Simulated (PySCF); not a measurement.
Gas-phase reaction: 2 Te(CH₃)₂ → 2 H₂Te + C₄H₈ (isobutene)

Computed with PySCF (xtb for GFN2) and rigid-rotor harmonic-oscillator thermochemistry at 1 bar. † marks an energy on the PBE0/def2-TZVP geometry and frequencies; other levels use their own. MP2 freezes the core. All species are closed-shell singlets. B3LYP is the form with VWN-RPA correlation. Te: scalar-relativistic def2 core potential, no spin-orbit coupling. MP2 isn't extrapolated to the basis-set limit.

```
level               ΔH°(298 K), kJ
------------------  --------------
B3LYP/def2-TZVP†                 …
BLYP/def2-TZVP†                 45
GFN2-xTB                       -45
MP2/def2-SVP†                   27
MP2/def2-TZVPP†                  …
PBE0/def2-SVP†                  41
r2SCAN/def2-TZVP†                …
LDA/def2-TZVP†                   …
ωB97M-V/def2-TZVP†              64
```

What belongs in the gaps?


- B3LYP/def2-TZVP†, ΔH°(298 K), kJ: 49
- MP2/def2-TZVPP†, ΔH°(298 K), kJ: 92
- r2SCAN/def2-TZVP†, ΔH°(298 K), kJ: 70
- LDA/def2-TZVP†, ΔH°(298 K), kJ: 66
